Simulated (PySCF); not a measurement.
Gas-phase reaction: 2 CH2F + 3 C2H4 = 2 CH2CHF + C4H10 (n-butane)

Computed with PySCF and rigid-rotor harmonic-oscillator thermochemistry at 1 bar. S°(298 K) at PBE0/def2-TZVP differs from the NASA 1993 table for C4H10 (n-butane) (-9 J/mol/K); whether the harmonic model or the table's entry is off was not settled. † marks an energy on the PBE0/def2-TZVP geometry and frequencies. MP2 freezes the core. Open shells (unrestricted): CH2F (multiplicity 2); the rest are closed-shell singlets. B3LYP is the form with VWN-RPA correlation. CH2F: computed as isolated molecules; such fragments, hydroxides, amides, oligomers or adducts are transient or little studied in the gas. MP2 isn't extrapolated to the basis-set limit; its ΔH°(298 K) is -541.6 kJ in def2-SVP and -531.1 kJ in def2-TZVPP. The harmonic model lacks anharmonicity and excited electronic states, which grow with temperature; levels with a mode under 35 cm⁻¹ are left out. Internal rotation in C4H10 (n-butane) is treated as a harmonic vibration of one conformer, which makes the entropy rough.

```csv
level,"ΔE electronic, kJ","ΔH°(298 K), kJ","ΔS°(298 K), J/K","ΔG°(1200 K), kJ"
B3LYP/def2-TZVP†,-495,-461,-324,-73
BLYP/def2-TZVP†,-471,-437,-324,-49
MP2/def2-TZVPP†,-565,-531,-324,-143
PBE0/def2-SVP†,-577,-543,-324,-155
r2SCAN/def2-TZVP†,-525,-491,-324,-103
LDA/def2-TZVP†,-664,-630,-324,-242
```
ΔH° is lowest at LDA/def2-TZVP† and highest at BLYP/def2-TZVP†. No reference value is set beside these.
